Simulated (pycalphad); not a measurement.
# Phase fractions of Al-1.43Zn-1.48Sn (at.%)

Computed with pycalphad from the COST 507 light-alloy database (1999), at 1 atm. These are 1990s assessments: newer ones move some temperatures and phases. Amounts are mole fractions of atoms.

```
T (°C)  liquid    fcc  bct (Sn)
------  ------  -----  --------
647      1.000      -         -
607      0.146  0.854         -
567      0.035  0.965         -
527      0.023  0.977         -
487      0.020  0.980         -
447      0.018  0.982         -
407      0.017  0.983         -
367      0.017  0.983         -
327      0.016  0.984         -
287      0.016  0.984         -
247      0.016  0.984         -
207          -  0.985     0.015
167          -  0.985     0.015
127          -  0.985     0.015
87           -  0.985     0.015
```
